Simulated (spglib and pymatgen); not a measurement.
BaSrBi₃ structure problem

```cif
data_Ba4Bi12Sr4
_chemical_formula_sum 'Ba4 Sr4 Bi12'
_space_group_name_H-M_alt 'Pnna'
_space_group_IT_number 52
_space_group_name_Hall '-P 2a 2bc'
_cell_length_a 15.74092
_cell_length_b 7.01214
_cell_length_c 6.84804
_cell_angle_alpha 90.000
_cell_angle_beta 90.000
_cell_angle_gamma 90.000
loop_
_atom_site_label
_atom_site_type_symbol
_atom_site_symmetry_multiplicity
_atom_site_Wyckoff_symbol
_atom_site_fract_x
_atom_site_fract_y
_atom_site_fract_z
_atom_site_occupancy
Ba1 Ba 4 c 0.25000 0.00000 0.04873 1
Sr1 Sr 4 d 0.99929 0.25000 0.25000 1
Bi1 Bi 4 d 0.43604 0.25000 0.25000 1
Bi2 Bi 8 e 0.15226 0.05213 0.56599 1
```

Task: List the strongest reflections for Cu Kα1 radiation (λ = 1.54056 Å).

Result: Simulated powder pattern, Cu Kα1, λ = 1.54056 Å (kinematic, ideal powder, no thermal factors, no anomalous dispersion; the 30 strongest lines at most, above 1 %, up to 2θ = 90°):

```tsv
2θ (°)	I/Imax (%)	hkl
18.09	50	(011)
18.96	29	(111)
25.94	35	(410)
27.83	77	(220)
28.40	62	(202)
29.08	100	(411)
29.15	13	(121)
29.56	57	(112)
30.80	25	(221)
31.19	28	(212)
31.24	39	(501)
33.38	31	(321)
33.82	12	(511)
36.65	66	(022)
38.91	54	(611)
39.87	12	(103)
40.21	29	(230)
40.98	11	(512)
43.18	17	(303)
44.28	11	(711)
47.09	14	(431)
52.77	15	(432)
54.19	10	(631)
55.29	13	(241)
55.51	20	(114)
56.22	36	(523)
58.48	15	(731)
59.11	14	(713)
59.21	14	(333)+(441)
60.43	10	(242)
```

The structure is the DFT-relaxed one (GGA, GGA+U or r2SCAN) of Materials Project entry mp-1214332. Analysis: spglib and pymatgen, 0.01 Å.
